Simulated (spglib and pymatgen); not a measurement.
Space group P4/mbm (No. 127); a = 7.803 Å, b = 7.803 Å, c = 3.615 Å, α = 90.00°, β = 90.00°, γ = 90.00°

| atom | site | symmetry | x | y | z |
|---|---|---|---|---|---|
| Ho | 4h | m.2m | 0.3287 | 0.1713 | 0.5000 |
| Pd | 4g | m.2m | 0.1252 | 0.3748 | 0.0000 |
| Pb | 2a | 4/m.. | 0.0000 | 0.0000 | 0.0000 |

Q: List the strongest reflections for neutron radiation (λ = 1.5401 Å).

A: Simulated powder pattern, neutron, λ = 1.5401 Å (kinematic, ideal powder, no thermal factors, coherent scattering alone; the 30 strongest lines at most, above 1 %, up to 2θ = 90°):

| 2θ (°) | d (Å) | I/Imax (%) | hkl |
|---|---|---|---|
| 29.50 | 3.024 | 8.9 | (111) |
| 32.42 | 2.759 | 15 | (220) |
| 33.76 | 2.652 | 45 | (201) |
| 35.72 | 2.511 | 100 | (211) |
| 36.37 | 2.467 | 63 | (310) |
| 41.69 | 2.164 | 8.4 | (320) |
| 44.40 | 2.038 | 10 | (311) |
| 48.02 | 1.892 | 12 | (410) |
| 49.00 | 1.857 | 7.2 | (321) |
| 50.43 | 1.808 | 23 | (002) |
| 52.38 | 1.745 | 11 | (420) |
| 54.68 | 1.677 | 20 | (411) |
| 56.04 | 1.639 | 21 | (331) |
| 61.23 | 1.512 | 10 | (222) |
| 63.75 | 1.458 | 49 | (312) |
| 66.24 | 1.409 | 35 | (511) |
| 67.43 | 1.387 | 7.7 | (322) |
| 67.87 | 1.379 | 12 | (440) |
| 69.86 | 1.345 | 29 | (521) |
| 70.26 | 1.338 | 7.3 | (530) |
| 72.18 | 1.307 | 13 | (412) |
| 72.62 | 1.300 | 12 | (600) |
| 73.38 | 1.289 | 13 | (441) |
| 75.67 | 1.255 | 12 | (422) |
| 82.49 | 1.168 | 7.5 | (512) |
| 82.52 | 1.168 | 22 | (621) |
| 83.65 | 1.155 | 8.9 | (541) |
| 83.94 | 1.151 | 11 | (203) |
| 85.06 | 1.139 | 27 | (213) |
| 89.21 | 1.097 | 18 | (442) |

The structure is the DFT-relaxed one (GGA, GGA+U or r2SCAN) of Materials Project entry mp-31089. Worked out with spglib and pymatgen to 0.01 Å.
